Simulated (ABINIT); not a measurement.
**Sensitivity of a calculation on Bi₂SeO₂ (I4/mmm, 5 atoms in the cell) to its settings**

```
CELL_PARAMETERS angstrom
     -1.98575     1.98575     6.25070
      1.98575    -1.98575     6.25070
      1.98575     1.98575    -6.25070
ATOMIC_POSITIONS crystal
  Bi 0.35273 0.35273 0.00000
  Bi 0.64727 0.64727 0.00000
  Se 0.00000 0.00000 0.00000
  O  0.25000 0.75000 0.50000
  O  0.75000 0.25000 0.50000
```

Base run A: PBEsol, PAW (JTH v2.0 PBE PAW, files made for PBE) (ABINIT), self-consistent single point.

Its settings: pseudos = [Bi.GGA_PBE-JTH.xml, Se.GGA_PBE-JTH.xml, O.GGA_PBE-JTH.xml]; ecut = 24 Ha; pawecutdg = 48 Ha; pawxcdev = 0; ixc = -116133; occopt = 3; tsmear = 0.00036749 Ha; ngkpt = 5 5 5; nshiftk = 1; shiftk = 0 0 0; potentials = JTH v2.0 PBE PAW; nband = 31; kptopt = 1; nstep = 50; tolvrs = 1e-11.

The starting cell comes from a database of computed structures (which also holds hypothetical and non-ambient phases and stackings), without a prior relaxation at this level. Its lattice was rescaled by a random factor within 2.5 % of one. Spin-orbit coupling is off. The potentials were made for another functional than the one used. In the base run, with a pressure of about -7 GPa the cell is away from its equilibrium volume at this level.

ΔF is the free energy per atom less that of run A. A dash stands where there is no value to compare (another energy zero or no entropy term, no result, no spin, no clean gap, or a mesh too coarse for one). 

```csv
run,change,ΔF (meV/atom),pressure (GPa),largest force (eV/Å),gap on the mesh (eV)
A,base,0.00,-7.17,0.504,0.257
B,pawecutdg: 48 Ha → 72 Ha,-0.02,-7.18,0.504,0.257
C,lattice scaled by 1.015; ecut: 24 Ha → 14 Ha; pawecutdg: 48 Ha → 28 Ha,274.6,-17.52,0.930,0.143
D,ecut: 24 Ha → 27 Ha; pawecutdg: 48 Ha → 54 Ha,-10.5,-7.36,0.504,0.258
E,tolvrs: 1e-11 → 1e-14,0.00,-7.17,0.504,0.257
F,usexcnhat: default → 1; iscf: default → 7,–,-7.18,0.512,0.259
G,ecutsm: default → 1 Ha,1.01,-6.84,0.504,0.257
H,istwfk: default → *1,0.00,-7.17,0.504,0.257
```

Run G against A: The free energy rises by 1.0 meV/atom, the pressure goes from -7.17 to -6.84 GPa, the largest force stays at 0.504 eV/Å and the gap on the mesh stays at 0.257 eV.

Run D against A: The free energy falls by 10.5 meV/atom, the pressure goes from -7.17 to -7.36 GPa, the largest force stays at 0.504 eV/Å and the gap on the mesh moves little (0.257 to 0.258 eV).
